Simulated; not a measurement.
DFT, PBE, plane waves, the program's default PAW files: W(110) slab of 6 layers, 1x1, O adatom, atoms displaced (W6O), unrelaxed, 7 atoms. Basis and mesh were picked for this test and aren't claimed converged.

```yaml
cell: 3.17, 2.74, 32.79 Å; 90, 90, 54.7°
distance_to_the_nearest_atom: 2.07 to 2.74 Å
task: single point
k mesh: 10×10×1
hamiltonian.xc: pbe
kind_of_files: paw
scf.occupations.method: fermi_dirac
scf.occupations.width: 0.1 eV
scf.initial_density.chi_scale: 0.1
output.forces: true
binding of workers (--pin): off
k-point pools (--kpoint-pools): 1
memory maximum (--max-ram): 8GiB
accuracy: medium (default)
basis.precision: auto (default)
basis.xc_grid: 2 (default)
scf.eigensolver.kind: auto (default)
scf.convergence.dr2_threshold: 1e-07 (default)
scf.lower_state_search: light (default)
k-points after symmetry: 52
bands_at_the_start: 54
electrons: 90
plane waves at Γ: 4615
cutoff (eV): 420
FFT grid: 24×20×225
symmetry_operations: 1
```

One run each.

All on 4 threads. Base settings, kept where nothing else is said: scf.mixing.algorithm = auto (default), scf.mixing.preconditioner = auto (default) (scf.mixing.beta not set). The settings tried:
- scf.mixing.preconditioner = local_kerker
- the base settings
- scf.mixing.preconditioner = none
- scf.mixing.preconditioner = ldos
- scf.mixing.algorithm = broyden, scf.mixing.beta = 0.3
- scf.mixing.algorithm = anderson
- scf.mixing.preconditioner = kerker
- scf.mixing.algorithm = broyden, scf.mixing.preconditioner = none
- scf.mixing.algorithm = broyden, scf.mixing.preconditioner = kerker
- scf.mixing.algorithm = broyden, scf.mixing.beta = 0.1
- scf.mixing.preconditioner = kerker_dos
- scf.mixing.algorithm = msr1
- scf.mixing.algorithm = broyden

**Question.** Predict which of these converge in the fewest SCF iterations (all cycles of the run, searches included).

**Answer.** Fewest SCF iterations (all cycles of the run, searches included): the base settings (23); scf.mixing.algorithm = msr1 (23); scf.mixing.preconditioner = ldos (23). Most among those that reach the base run's result: scf.mixing.preconditioner = kerker_dos (74); scf.mixing.algorithm = broyden, scf.mixing.preconditioner = kerker (73); scf.mixing.preconditioner = kerker (73). All converged.

```
setting                                                             SCF iterations (all cycles of the run, searches included)  applications of H to a band        end
------------------------------------------------------------------  ---------------------------------------------------------  ---------------------------  ---------
the base settings                                                                                                          23                       591247  converged
scf.mixing.algorithm = msr1                                                                                                23                       591247  converged
scf.mixing.preconditioner = ldos                                                                                           23                       591247  converged
scf.mixing.algorithm = broyden, scf.mixing.beta = 0.3                                                                      28                       560288  converged
scf.mixing.algorithm = broyden, scf.mixing.beta = 0.1                                                                      29                       346169  converged
scf.mixing.algorithm = broyden                                                                                             31                       869863  converged
scf.mixing.preconditioner = local_kerker                                                                                   31                       573826  converged
scf.mixing.algorithm = anderson                                                                                            33                      1080881  converged
scf.mixing.algorithm = broyden, scf.mixing.preconditioner = none                                                           33                       890444  converged
scf.mixing.preconditioner = none                                                                                           36                       706702  converged
scf.mixing.preconditioner = kerker                                                                                         73                       397873  converged
scf.mixing.algorithm = broyden, scf.mixing.preconditioner = kerker                                                         73                       404158  converged
scf.mixing.preconditioner = kerker_dos                                                                                     74                       415726  converged
```

10 planned settings were not run, for want of time.

Keys are those of the program.
